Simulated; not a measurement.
Consider the optical edge of B2O3 (Cmc2_1).

```cif
data_structure
_symmetry_space_group_name_H-M 'P 1'
_symmetry_Int_Tables_number 1
_cell_length_a 4.5398
_cell_length_b 4.5398
_cell_length_c 4.1334
_cell_angle_alpha 90.000
_cell_angle_beta 90.000
_cell_angle_gamma 61.149
_cell_volume 74.62
loop_
_atom_site_label
_atom_site_type_symbol
_atom_site_fract_x
_atom_site_fract_y
_atom_site_fract_z
_atom_site_occupancy
B1 B 0.32445 0.00556 0.43221 1
B2 B 0.67555 0.99444 0.93221 1
B3 B 0.00556 0.32445 0.93221 1
B4 B 0.99444 0.67555 0.43221 1
O5 O 0.24512 0.75488 0.49981 1
O6 O 0.75488 0.24512 0.99981 1
O7 O 0.66052 0.92112 0.58159 1
O8 O 0.33948 0.07888 0.08159 1
O9 O 0.92112 0.66052 0.08159 1
O10 O 0.07888 0.33948 0.58159 1
```

The cell and positions are those that the Materials Project relaxed with its own functionals (PBE, PBE+U or r2SCAN), kept fixed.

A Bethe-Salpeter run (LDA orbitals; 6×6×6 mesh, bands v6 to c6, scissors 2.875 eV, screening to 150 eV, broadening 0.15 eV) has a direct gap of 11.55 eV among its transition levels and RPA ε∞ of 2.88, 2.92 and 3.02.

Question: Predict the lowest singlet and triplet excitons.

The lowest singlet lies at 10.290 eV, 1.265 eV below the direct gap of 11.555 eV; it is dark (under 2 % of the strongest listed), and the first strong state is at 10.460 eV. The lowest triplet lies 263 meV below the lowest singlet, which need not be its partner. Averaged over the axes and within the window, the tallest peak of ε₂ lies at 13.6 eV without the electron-hole interaction and at 10.5 eV with it (not always the same feature), and its height goes from 3.3 to 5.2; the share of the area under ε₂ that lies below the direct gap goes from 3 % (broadening alone) to 45 %. One cell of this mesh carries a screened Coulomb term of about 0.55 eV (Madelung constant of a cube times e² over ε∞ and the supercell's size, a rough estimate for this lattice), and the binding is 2.3 times that, so the term does not set it; only a second mesh can show it settled.

Limits: static screening, a rigid shift from a G0W0 run not at the basis limit.

Cost of the run (G0W0 and BSE, LDA, B2O3, 10 atoms, k-mesh 6×6×6, cutoff 420 eV, 121 empty bands, screening cutoff 150 eV, plasmon pole): 99 s of wall time on 1 × NVIDIA H100 80GB HBM3 (shared by up to 6 runs) with 3 threads of AMD EPYC 7R13 (Zen 3), shared host.

[Paths, hosts, dates, memory and timing lines, banners, echoed tables and standing remarks are left out of the program output.]

[Logs are printed without paths, hosts, clocks, repeated set-up lines and the standing remarks that a program may print on its own settings, such as how far it seeks lower states.]

[Runs of the session that timed out or met a known fault of the program may be left out.]

[Cells called generated may have been cut or substituted from an entry of the Crystallography Open Database or the Materials Project.]

[Hosts, paths, dates, database ids (printed as entryN), source tags and the programs' standing remarks are cut or masked in the printed files.]
